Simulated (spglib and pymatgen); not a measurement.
La(NiAs)$_{2}$ structure problem

A powder of La(NiAs)$_{2}$ is tetragonal.

Simulated powder pattern, Mo Kα, λ = 0.71073 Å (kinematic, ideal powder, no thermal factors, no anomalous dispersion; the 18 strongest lines at most, above 1 %, up to 2θ = 45°):

```json
[
 {"2θ (°)": "14.04", "I/Imax (%)": "23"},
 {"2θ (°)": "15.74", "I/Imax (%)": "100"},
 {"2θ (°)": "16.24", "I/Imax (%)": "74"},
 {"2θ (°)": "19.91", "I/Imax (%)": "66"},
 {"2θ (°)": "21.57", "I/Imax (%)": "12"},
 {"2θ (°)": "22.73", "I/Imax (%)": "19"},
 {"2θ (°)": "25.48", "I/Imax (%)": "53"},
 {"2θ (°)": "28.31", "I/Imax (%)": "23"},
 {"2θ (°)": "28.38", "I/Imax (%)": "30"},
 {"2θ (°)": "30.39", "I/Imax (%)": "16"},
 {"2θ (°)": "32.55", "I/Imax (%)": "12"},
 {"2θ (°)": "32.81", "I/Imax (%)": "18"},
 {"2θ (°)": "38.45", "I/Imax (%)": "14"},
 {"2θ (°)": "38.76", "I/Imax (%)": "14"},
 {"2θ (°)": "40.46", "I/Imax (%)": "6.9"},
 {"2θ (°)": "40.51", "I/Imax (%)": "18"},
 {"2θ (°)": "43.67", "I/Imax (%)": "9.2"},
 {"2θ (°)": "43.95", "I/Imax (%)": "8.7"}
]
```

**Question.** What lattice and cell parameters give these lines?

**Answer.** Centring I, a = b = 4.1107 Å, c = 10.0364 Å, α = β = γ = 90.00°. Lines: 14.04° (110), 15.74° (103), 16.24° (112), 19.91° (200), 21.57° (114), 22.73° (105), 25.48° (213), 28.31° (220), 28.38° (116), 30.39° (215), 32.55° (303), 32.81° (312), 38.45° (323), 38.76° (208), 40.46° (400), 40.51° (316), 43.67° (413), 43.95° (228). The structure behind the pattern has space group I4/mmm (No. 139); the lines alone need not fix it.

The structure is the DFT-relaxed one (GGA, GGA+U or r2SCAN) of Materials Project entry mp-5982. (spglib and pymatgen; tolerance 0.01 Å.)
